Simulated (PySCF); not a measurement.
Gas-phase reaction: 2 GeO₂ + 6 OH ⇌ Ge₂H₆ + 5 O₂

Energies from PySCF, thermal terms from the rigid-rotor harmonic-oscillator model, ideal gas at 1 bar. † marks an energy on the PBE0/def2-TZVP geometry and frequencies. MP2 freezes the core. Open shells (unrestricted): OH (multiplicity 2), O₂ (multiplicity 3); the rest are closed-shell singlets. Spin-orbit splitting is ignored; it lowers the true energy and changes the entropy of OH. Ge: all electrons, no relativistic terms. GeO₂: computed as isolated molecules; such fragments, hydroxides, amides, oligomers or adducts are transient or little studied in the gas. MP2 isn't extrapolated to the basis-set limit.

PBE0/def2-SVP† gives ΔH°(298 K) = -276 kJ.

Task: What do ωB97M-V/def2-TZVP†, MP2/def2-TZVPP†, LDA/def2-TZVP† give?

Result: ωB97M-V/def2-TZVP†: -45 kJ; MP2/def2-TZVPP†: 108 kJ; LDA/def2-TZVP†: -326 kJ. For scale, ΔH°(298 K) is -276 kJ at this level, -45 kJ at ωB97M-V/def2-TZVP†, and runs from -351 to 144 kJ over the 19 levels computed.
